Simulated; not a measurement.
Bond length: PBE against B3LYP (VWN5) for 7 species with O–H bonds (Å; each level at its own relaxed geometries; where no basis is named, def2-TZVP; DFT functionals carry a dispersion term only where D3 is named).

| species | quantity | PBE | B3LYP (VWN5) | PBE − B3LYP (VWN5) |
|---|---|---|---|---|
| [Al(Me)2(OH2)]+, singlet | mean O–H bond | 0.978 | 0.971 | +0.007 |
| [BH4O3]+ (SMILES OB(O)[OH2+]), singlet | mean O–H bond | 0.976 | 0.969 | +0.008 |
| C2H10OSi2 (SMILES C[SiH2][Si@@H](C)O), singlet | mean O–H bond | 0.969 | 0.961 | +0.009 |
| Al2H4O3, [OH][AlH][O][AlH][OH] (C1), singlet | mean O–H bond | 0.967 | 0.958 | +0.009 |
| H8O3Si3 (SMILES O[SiH2][Si@H](O)O[SiH3]), singlet | mean O–H bond | 0.970 | 0.961 | +0.009 |
| CH8OSi2 (SMILES C[SiH2][SiH2]O), singlet | mean O–H bond | 0.970 | 0.961 | +0.009 |
| H8O2Si3 (SMILES O[Si@@H]([SiH3])O[SiH3]), singlet | mean O–H bond | 0.970 | 0.961 | +0.009 |

Over these rows PBE lies above B3LYP (VWN5) in 7 and below it in 0. Mean signed difference +0.008 Å (median +0.009), mean absolute 0.008 Å. Range: +0.007 ([Al(Me)2(OH2)]+, singlet) to +0.009 (C2H10OSi2 (SMILES C[SiH2][Si@@H](C)O), singlet); nearest: [Al(Me)2(OH2)]+, singlet.

B3LYP (VWN5) is itself an approximate functional, so these are differences between two approximations. How the rows were picked: each rests on the lowest structure that B3LYP (VWN5) found for a species, here main-group singlets alone whose bonds of this kind lie within 0.06 Å of each other, and only if it has the bonds drawn (isomer and cluster sets apart). 25 such values of this class stand on points that pass the checks (modes over 15 cm⁻¹, clear bonding, no singlet with degenerate open orbitals and, where defined, T1 under 0.022 for singlets or 0.03 for open shells and <S²> within 0.1 of the pure value); species with a large T1 in CCSD(T) are not taken. For 23 of them PBE reaches like points (same bonds, angles within 12°, torsions within 30°, angle sums at three-coordinate atoms within 8°) that pass too; the other 2 are left out, so the spread may be understated. These 7, one a species, are a random draw from those not tabulated elsewhere. Differences are taken before rounding.
